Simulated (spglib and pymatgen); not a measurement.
Bi3Te2S structure problem

The cell below is in an arbitrary setting: basis, origin, orientation and order of atoms are not standard.

```cif
data_Bi6S2Te4
_chemical_formula_sum 'Bi6 S2 Te4'
_space_group_name_H-M_alt 'P 1'
_space_group_IT_number 1
_cell_length_a 24.97441
_cell_length_b 4.37858
_cell_length_c 24.58758
_cell_angle_alpha 90.000
_cell_angle_beta 169.903
_cell_angle_gamma 95.029
loop_
_space_group_symop_operation_xyz
  'x, y, z'
loop_
_atom_site_label
_atom_site_type_symbol
_atom_site_fract_x
_atom_site_fract_y
_atom_site_fract_z
_atom_site_occupancy
Bi1 Bi 0.25998 0.29628 0.28171 1
Bi2 Bi 0.59331 0.96294 0.19645 1
Bi3 Bi 0.25998 0.29628 0.03399 1
Bi4 Bi 0.59331 0.96294 0.96327 1
Bi5 Bi 0.92664 0.62961 0.87800 1
Bi6 Bi 0.92664 0.62961 0.12572 1
S1 S 0.25998 0.29628 0.81322 1
S2 S 0.92664 0.62961 0.34649 1
Te1 Te 0.59331 0.96294 0.71912 1
Te2 Te 0.25998 0.29628 0.54313 1
Te3 Te 0.59331 0.96294 0.44060 1
Te4 Te 0.92664 0.62961 0.61658 1
```

Task: Reduce this cell to its standard setting and name the space group.

Result: Trigonal, point group -3m, Pearson symbol hP12; the primitive cell holds 12 atoms. Sites, in one of the equivalent choices of origin:

Space group P-3m1 (No. 164); a = 4.379 Å, b = 4.379 Å, c = 24.588 Å, α = 90.00°, β = 90.00°, γ = 120.00°

```json
[
 {"atom": "Bi", "site": "2c", "symmetry": "3m.", "x": "0.0000", "y": "0.0000", "z": "0.1166"},
 {"atom": "Bi", "site": "2d", "symmetry": "3m.", "x": "0.3333", "y": "0.6667", "z": "0.2875"},
 {"atom": "Bi", "site": "2d", "symmetry": "3m.", "x": "0.6667", "y": "0.3333", "z": "0.4648"},
 {"atom": "Te", "site": "2d", "symmetry": "3m.", "x": "0.6667", "y": "0.3333", "z": "0.2034"},
 {"atom": "Te", "site": "2c", "symmetry": "3m.", "x": "0.0000", "y": "0.0000", "z": "0.3607"},
 {"atom": "S", "site": "2d", "symmetry": "3m.", "x": "0.3333", "y": "0.6667", "z": "0.0667"}
]
```

Structure: Materials Project mp-1103410, relaxed with DFT. (spglib and pymatgen; tolerance 0.01 Å.)
